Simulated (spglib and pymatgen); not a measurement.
Space group Pnma (No. 62); a = 7.3290 Å, b = 8.9895 Å, c = 6.2372 Å, α = 90.00°, β = 90.00°, γ = 90.00°

```
atom  site  symmetry       x       y       z
----  ----  --------  ------  ------  ------
Er      8d         1  0.1765  0.0623  0.1674
Er      4c       .m.  0.0365  0.2500  0.6308
Os      4c       .m.  0.3825  0.2500  0.4568
```

**Question.** How many optical modes are there at Γ, of which symmetry, and which show in IR and Raman spectra?

**Answer.** Point group mmm, 16 atoms in the primitive cell, 48 modes. Γ = 7Ag + 5B1g + 7B2g + 5B3g + 5Au + 7B1u + 5B2u + 7B3u. Acoustic: B1u + B2u + B3u. IR active: 6B1u + 4B2u + 6B3u. Raman active: 7Ag + 5B1g + 7B2g + 5B3g. Silent: 5Au. (Labels as in phonopy's character tables, standard setting.)

Coordinates from mp-1188131 of the Materials Project (computed, not measured). Worked out with spglib and pymatgen to 0.01 Å.
